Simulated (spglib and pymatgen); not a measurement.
Space group Pnma (No. 62); a = 14.5305 Å, b = 8.3211 Å, c = 7.0640 Å, α = 90.00°, β = 90.00°, γ = 90.00°

| atom | site | symmetry | x | y | z |
|---|---|---|---|---|---|
| Ca | 4c | .m. | 0.2340 | 0.7500 | 0.4962 |
| Yb | 4a | -1 | 0.0000 | 0.0000 | 0.0000 |
| In | 4c | .m. | 0.0876 | 0.2500 | 0.4098 |
| Se | 4c | .m. | 0.0905 | 0.2500 | 0.7749 |
| Se | 4c | .m. | 0.4241 | 0.2500 | 0.2541 |
| Se | 8d | 1 | 0.1669 | 0.0074 | 0.2375 |

The cell is strained by +2 % along [110]; perpendicular directions and fractional coordinates are kept.

### Question
What space group results, and how do the sites split?

### Answer
Monoclinic, point group 2/m (order 4, from 8), Pearson symbol mP28. (No energy is implied.) Sites in one of the equivalent settings:

Space group P2₁/c (No. 14); a = 8.363 Å, b = 7.064 Å, c = 14.750 Å, α = γ = 90.00°, β = 90.98°

```
atom  site  symmetry       x       y       z
----  ----  --------  ------  ------  ------
Ca      4e         1  0.2500  0.4962  0.2340
Yb      2a        -1  0.0000  0.0000  0.0000
Yb      2b        -1  0.5000  0.5000  0.5000
In      4e         1  0.7500  0.4098  0.0876
Se      4e         1  0.2500  0.2749  0.4095
Se      4e         1  0.2500  0.7541  0.0759
Se      4e         1  0.0074  0.7375  0.3331
Se      4e         1  0.5074  0.2375  0.1669
```

Coordinates from mp-541276 of the Materials Project (computed, not measured). Analysis: spglib and pymatgen, 0.01 Å.
